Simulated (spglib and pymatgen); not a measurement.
```yaml
crystal:
  lattice:
    - [0.00000, 6.16537, 6.16537]
    - [6.16537, 0.00000, 6.16537]
    - [6.16537, 6.16537, 0.00000]
  atoms:
    - { symbol: Rb, position: [0.75000, 0.75000, 0.75000] }
    - { symbol: Rb, position: [0.25000, 0.25000, 0.25000] }
    - { symbol: Na, position: [0.50000, 0.50000, 0.50000] }
    - { symbol: Y, position: [0.00000, 0.00000, 0.00000] }
    - { symbol: I, position: [0.75496, 0.24504, 0.24504] }
    - { symbol: I, position: [0.24504, 0.75496, 0.75496] }
    - { symbol: I, position: [0.24504, 0.75496, 0.24504] }
    - { symbol: I, position: [0.75496, 0.24504, 0.75496] }
    - { symbol: I, position: [0.24504, 0.24504, 0.75496] }
    - { symbol: I, position: [0.75496, 0.75496, 0.24504] }
```

**Question.** Compute the reciprocal basis b1, b2, b3 (a_i·b_j = 2π δ_ij).

**Answer.** rows in 1/Å:
```
-0.5096   0.5096   0.5096
 0.5096  -0.5096   0.5096
 0.5096   0.5096  -0.5096
```

Zone volume 0.5292 Å⁻³.

**Question.** How many irreducible k-points remain of a Γ-centred 6×6×6 mesh, with time reversal?

**Answer.** 16 of 216.

Structure: Materials Project mp-1110767, relaxed with DFT. Worked out with spglib and pymatgen to 0.01 Å.
